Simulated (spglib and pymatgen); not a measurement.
**AsPPt: one structure**

The cell below is in an arbitrary setting: basis, origin, orientation and order of atoms are not standard.

```yaml
crystal:
  lattice:
    - [0.00000, 5.91059, 5.91059]
    - [-5.91059, 5.91059, 0.00000]
    - [-5.91059, 5.91059, 5.91059]
  atoms:
    - { symbol: As, position: [0.05173, 0.34514, 0.61571] }
    - { symbol: As, position: [0.27745, 0.29658, 0.16427] }
    - { symbol: As, position: [0.00317, 0.07086, 0.16427] }
    - { symbol: As, position: [0.77745, 0.57086, 0.16427] }
    - { symbol: P, position: [0.50665, 0.80006, 0.93333] }
    - { symbol: P, position: [0.54825, 0.07086, 0.39173] }
    - { symbol: P, position: [0.77745, 0.57086, 0.39173] }
    - { symbol: P, position: [0.27745, 0.84166, 0.39173] }
    - { symbol: Pt, position: [0.77745, 0.57086, 0.78627] }
    - { symbol: Pt, position: [0.75917, 0.07086, 0.78627] }
    - { symbol: Pt, position: [0.27745, 0.05258, 0.78627] }
    - { symbol: Pt, position: [0.29573, 0.58914, 0.74971] }
```

Problem. Reduce this cell to its standard setting and name the space group.

Solution. Cubic, point group 23, Pearson symbol cP12; the primitive cell holds 12 atoms. Sites, in one of the equivalent choices of origin:

Space group P2₁3 (No. 198); a = b = c = 5.9106 Å, α = β = γ = 90.00°

| atom | site | symmetry | x | y | z |
|---|---|---|---|---|---|
| P | 4a | .3. | 0.3854 | 0.3854 | 0.3854 |
| As | 4a | .3. | 0.6129 | 0.6129 | 0.6129 |
| Pt | 4a | .3. | 0.9909 | 0.9909 | 0.9909 |

Structure: Materials Project mp-1228792, relaxed with DFT. (spglib and pymatgen; tolerance 0.01 Å.)
